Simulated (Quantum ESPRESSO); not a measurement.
## What a tighter setting buys: ecutwfc, Mg₃Ga (Imm2, 4 atoms in the cell)

```xyz
4
Lattice="1.6101 4.8731 2.6091 -1.6101 4.8731 2.6091 -1.6101 -4.8731 2.6091" Properties=species:S:1:pos:R:3 pbc="T T T"
Mg     0.0000    -4.8731     1.8790
Mg    -1.6101     2.3033     2.5319
Mg    -1.6101    -2.3033     2.5319
Ga     0.0000     0.0000     1.7543
```

Computed with PBEsol, GBRV 1.5 ultrasoft (PBESOL) pseudopotentials (plane waves; Quantum ESPRESSO).

Base settings: ecutwfc = 50 Ry; ecutrho = 250 Ry; occupations = smearing; smearing = gauss; degauss = 0.0147 Ry; potentials = {Mg: mg_pbesol_v1.4.uspp.F.UPF, Ga: ga_pbesol_v1.4.uspp.F.UPF}; K_POINTS = automatic 7 7 7 0 0 0; conv_thr = 1e-10 Ry; mixing_beta = 0.4.

Misses are taken against the tightest run, 100 Ry (ecutrho: 250 Ry → 500 Ry), which need not be fully converged itself. The energy is the free energy per atom.

The count of work is k-points × plane waves × bands × iterations; it is no time, and leaves out set-up, grids and terms that scale otherwise. Core times come from one kind of shared machine and are given to one figure; runs under 30 s give none.

The starting cell comes from a database of computed structures (which also holds hypothetical and non-ambient phases and stackings), without a prior relaxation at this level.

| ecutwfc | energy less reference (meV/atom) | pressure less reference (GPa) | largest difference in the force on any atom (eV/Å) | count of work / reference | core time / reference (rough) |
|---|---|---|---|---|---|
| 20 Ry (ecutrho: 250 Ry → 100 Ry) | 6978.85 | -260.39 | 0.037 | 0.091 | – |
| 25 Ry (ecutrho: 250 Ry → 125 Ry) | 1078.89 | -55.50 | 0.005 | 0.13 | 0.04 |
| 30 Ry (ecutrho: 250 Ry → 150 Ry) | 135.34 | -8.78 | 0.002 | 0.17 | 0.07 |
| 35 Ry (ecutrho: 250 Ry → 175 Ry) | 31.00 | -0.62 | 0.000 | 0.21 | 0.3 |
| 40 Ry (ecutrho: 250 Ry → 200 Ry) | 23.42 | -0.15 | 0.000 | 0.25 | 0.3 |
| 45 Ry (ecutrho: 250 Ry → 225 Ry) | 16.83 | -0.23 | 0.000 | 0.31 | 0.3 |
| 50 Ry | 12.09 | -0.07 | 0.000 | 0.36 | 0.2 |
| 57 Ry (ecutrho: 250 Ry → 285 Ry) | 10.60 | 0.05 | 0.000 | 0.43 | 0.3 |
| 65 Ry (ecutrho: 250 Ry → 325 Ry) | 8.71 | -0.07 | 0.000 | 0.53 | 0.2 |
| 75 Ry (ecutrho: 250 Ry → 375 Ry) | 3.96 | -0.10 | 0.000 | 0.65 | 0.4 |
| 88 Ry (ecutrho: 250 Ry → 440 Ry) | 0.98 | 0.03 | 0.000 | 0.83 | 0.5 |
| 100 Ry (ecutrho: 250 Ry → 500 Ry) | 0.00 | 0.00 | 0.000 | 1.0 | 1 |

Coarsest setting among those run that, with all tighter ones, holds the energy within 20 meV/atom of the reference: 45 Ry (ecutrho: 250 Ry → 225 Ry), off by 17 meV/atom; it needs 0.31 of the reference's count of work and about 0.3 of the reference's time.

Coarsest setting among those run that, with all tighter ones, holds the energy within 5 meV/atom of the reference: 75 Ry (ecutrho: 250 Ry → 375 Ry), off by 4.0 meV/atom; its saving against the reference is no more than about a factor of 2 in the count of work.

The step from 25 Ry (ecutrho: 250 Ry → 125 Ry) to 45 Ry (ecutrho: 250 Ry → 225 Ry): it takes the miss in the energy from 1100 to 17 meV/atom, for 2.4 times the count of work and roughly 7 times the time.
